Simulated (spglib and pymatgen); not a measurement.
```cif
data_Cs8O16W4
_chemical_formula_sum 'Cs8 W4 O16'
_space_group_name_H-M_alt 'Pnma'
_space_group_IT_number 62
_space_group_name_Hall '-P 2ac 2n'
_cell_length_a 8.55938
_cell_length_b 6.57682
_cell_length_c 11.66289
_cell_angle_alpha 90.000
_cell_angle_beta 90.000
_cell_angle_gamma 90.000
loop_
_atom_site_label
_atom_site_type_symbol
_atom_site_symmetry_multiplicity
_atom_site_Wyckoff_symbol
_atom_site_fract_x
_atom_site_fract_y
_atom_site_fract_z
_atom_site_occupancy
Cs1 Cs 4 c 0.00955 0.75000 0.29275 1
Cs2 Cs 4 c 0.17020 0.25000 0.08268 1
W1 W 4 c 0.22492 0.25000 0.42067 1
O1 O 4 c 0.01608 0.25000 0.41879 1
O2 O 4 c 0.20464 0.75000 0.06561 1
O3 O 8 d 0.29705 0.02691 0.35010 1
```

**Question.** Decompose the zone-centre vibrations into irreducible representations and say which are IR or Raman active.

**Answer.** Point group mmm, 28 atoms in the primitive cell, 84 modes. Γ = 13Ag + 8B1g + 13B2g + 8B3g + 8Au + 13B1u + 8B2u + 13B3u. Acoustic: B1u + B2u + B3u. IR active: 12B1u + 7B2u + 12B3u. Raman active: 13Ag + 8B1g + 13B2g + 8B3g. Silent: 8Au. (Labels as in phonopy's character tables, standard setting.)

The structure is the DFT-relaxed one (GGA, GGA+U or r2SCAN) of Materials Project entry mp-1193656. Analysis: spglib and pymatgen, 0.01 Å.
